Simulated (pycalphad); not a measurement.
CALPHAD calculation (pycalphad, COST 507 light-alloy database (1999)), 1 atm. These are 1990s assessments: newer ones move some temperatures and phases. Phase fractions are per mole of atoms.

Alloy Al-37.35Zn (at.%). At 527 °C the liquid holds 45 and the FCC_A1 solid 17.1 at.% Zn; the final invariant liquid holds 88.3 at.%.

Q: Use the Scheil equation x_L = x₀ f_L^(k−1) with a constant partition coefficient to estimate the liquid left at the invariant point, and compare with a stepwise Scheil-Gulliver run on the full database.

A: k = 0.38, so f_L = (88.3/37.35)^(1/(k − 1)) ≈ 0.25. The stepwise run (steps of 2 K), in which k changes along the path, leaves 0.18 at 381 °C.

FCC_A1 is fcc.
